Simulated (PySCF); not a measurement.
Gas-phase reaction: InCl2 + InH3 + 3 C2H3 (vinyl) ⇌ 2 InH2Cl + 2 C3H4 (cyclic)

Computed with PySCF (xtb for GFN2) and rigid-rotor harmonic-oscillator thermochemistry at 1 bar. † marks an energy on the PBE0/def2-TZVP geometry and frequencies; other levels use their own. Open shells (unrestricted): InCl2 (multiplicity 2), C2H3 (vinyl) (multiplicity 2); the rest are closed-shell singlets. GFN2 has no spin-polarisation term. In: scalar-relativistic def2 core potential, no spin-orbit coupling. InCl2, InH3, InH2Cl: computed as isolated molecules; such fragments, hydroxides, amides, oligomers or adducts are transient or little studied in the gas.

```csv
level,"ΔH°(298 K), kJ"
BLYP/def2-TZVP†,___
GFN2-xTB,-553
M06-2X/def2-TZVP†,-424
PBE/def2-SVP,___
PBE0/def2-QZVP†,-400
PBE0/def2-SVP†,-421
PBE0/def2-TZVP,-400
LDA/def2-TZVP†,___
ωB97M-V/def2-TZVP†,___
ωB97X-V/def2-TZVP†,-437
```

Problem. Complete the blanks.

Solution. 
- BLYP/def2-TZVP†, ΔH°(298 K), kJ: -326
- PBE/def2-SVP, ΔH°(298 K), kJ: -421
- LDA/def2-TZVP†, ΔH°(298 K), kJ: -518
- ωB97M-V/def2-TZVP†, ΔH°(298 K), kJ: -425
